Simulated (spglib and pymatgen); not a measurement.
SrNb6O16: one structure

```cif
data_Nb12O32Sr2
_chemical_formula_sum 'Sr2 Nb12 O32'
_space_group_name_H-M_alt 'Amm2'
_space_group_IT_number 38
_space_group_name_Hall 'A 2 -2'
_cell_length_a 3.91688
_cell_length_b 10.54200
_cell_length_c 15.03064
_cell_angle_alpha 90.000
_cell_angle_beta 90.000
_cell_angle_gamma 90.000
loop_
_atom_site_label
_atom_site_type_symbol
_atom_site_symmetry_multiplicity
_atom_site_Wyckoff_symbol
_atom_site_fract_x
_atom_site_fract_y
_atom_site_fract_z
_atom_site_occupancy
Sr1 Sr 2 b 0.50000 0.50000 0.10150 1
Nb1 Nb 4 d 0.00000 0.18730 0.18520 1
Nb2 Nb 4 d 0.00000 0.18100 0.43910 1
Nb3 Nb 2 a 0.00000 0.00000 0.79370 1
Nb4 Nb 2 a 0.00000 0.00000 0.00670 1
O1 O 2 a 0.00000 0.00000 0.48840 1
O2 O 2 a 0.00000 0.00000 0.14270 1
O3 O 4 d 0.00000 0.14950 0.31660 1
O4 O 4 d 0.00000 0.19190 0.04630 1
O5 O 4 d 0.00000 0.37180 0.18500 1
O6 O 2 b 0.50000 0.50000 0.49660 1
O7 O 2 b 0.50000 0.50000 0.27520 1
O8 O 4 e 0.50000 0.17050 0.46260 1
O9 O 4 e 0.50000 0.18430 0.18880 1
O10 O 4 d 0.00000 0.37530 0.38900 1
```

Q: List the strongest reflections for Ag Kα radiation (λ = 0.560885 Å).

A: Simulated powder pattern, Ag Kα, λ = 0.560885 Å (kinematic, ideal powder, no thermal factors, no anomalous dispersion; the 30 strongest lines at most, above 1 %, up to 2θ = 30°):

```json
[
 {"2θ (°)": "3.72", "d (Å)": "8.631", "I/Imax (%)": "9.3", "hkl": "(011)"},
 {"2θ (°)": "8.21", "d (Å)": "3.917", "I/Imax (%)": "100", "hkl": "(100)"},
 {"2θ (°)": "8.56", "d (Å)": "3.758", "I/Imax (%)": "25", "hkl": "(004)"},
 {"2θ (°)": "9.02", "d (Å)": "3.567", "I/Imax (%)": "25", "hkl": "(111)"},
 {"2θ (°)": "9.40", "d (Å)": "3.422", "I/Imax (%)": "91", "hkl": "(031)"},
 {"2θ (°)": "10.52", "d (Å)": "3.060", "I/Imax (%)": "61", "hkl": "(024)"},
 {"2θ (°)": "10.87", "d (Å)": "2.962", "I/Imax (%)": "28", "hkl": "(113)"},
 {"2θ (°)": "11.13", "d (Å)": "2.891", "I/Imax (%)": "33", "hkl": "(015)"},
 {"2θ (°)": "11.19", "d (Å)": "2.877", "I/Imax (%)": "24", "hkl": "(033)"},
 {"2θ (°)": "11.87", "d (Å)": "2.712", "I/Imax (%)": "23", "hkl": "(104)"},
 {"2θ (°)": "12.50", "d (Å)": "2.577", "I/Imax (%)": "40", "hkl": "(131)"},
 {"2θ (°)": "13.36", "d (Å)": "2.411", "I/Imax (%)": "32", "hkl": "(124)"},
 {"2θ (°)": "16.47", "d (Å)": "1.958", "I/Imax (%)": "43", "hkl": "(200)"},
 {"2θ (°)": "17.07", "d (Å)": "1.890", "I/Imax (%)": "11", "hkl": "(144)"},
 {"2θ (°)": "17.51", "d (Å)": "1.843", "I/Imax (%)": "11", "hkl": "(151)"},
 {"2θ (°)": "18.24", "d (Å)": "1.770", "I/Imax (%)": "14", "hkl": "(028)"},
 {"2θ (°)": "18.37", "d (Å)": "1.757", "I/Imax (%)": "21", "hkl": "(060)"},
 {"2θ (°)": "18.54", "d (Å)": "1.741", "I/Imax (%)": "19", "hkl": "(153)"},
 {"2θ (°)": "18.70", "d (Å)": "1.726", "I/Imax (%)": "23", "hkl": "(055)"},
 {"2θ (°)": "18.99", "d (Å)": "1.700", "I/Imax (%)": "27", "hkl": "(231)"},
 {"2θ (°)": "19.06", "d (Å)": "1.694", "I/Imax (%)": "15", "hkl": "(108)"},
 {"2θ (°)": "19.46", "d (Å)": "1.660", "I/Imax (%)": "18", "hkl": "(137)"},
 {"2θ (°)": "19.58", "d (Å)": "1.649", "I/Imax (%)": "25", "hkl": "(224)+(019)"},
 {"2θ (°)": "19.92", "d (Å)": "1.621", "I/Imax (%)": "14", "hkl": "(215)"},
 {"2θ (°)": "19.95", "d (Å)": "1.619", "I/Imax (%)": "10", "hkl": "(233)"},
 {"2θ (°)": "20.03", "d (Å)": "1.613", "I/Imax (%)": "11", "hkl": "(128)"},
 {"2θ (°)": "20.45", "d (Å)": "1.580", "I/Imax (%)": "10", "hkl": "(155)"},
 {"2θ (°)": "24.66", "d (Å)": "1.313", "I/Imax (%)": "10", "hkl": "(228)"},
 {"2θ (°)": "24.76", "d (Å)": "1.308", "I/Imax (%)": "16", "hkl": "(260)"},
 {"2θ (°)": "25.01", "d (Å)": "1.295", "I/Imax (%)": "18", "hkl": "(255)"}
]
```

The structure is the DFT-relaxed one (GGA, GGA+U or r2SCAN) of Materials Project entry mp-14482. (spglib and pymatgen; tolerance 0.01 Å.)
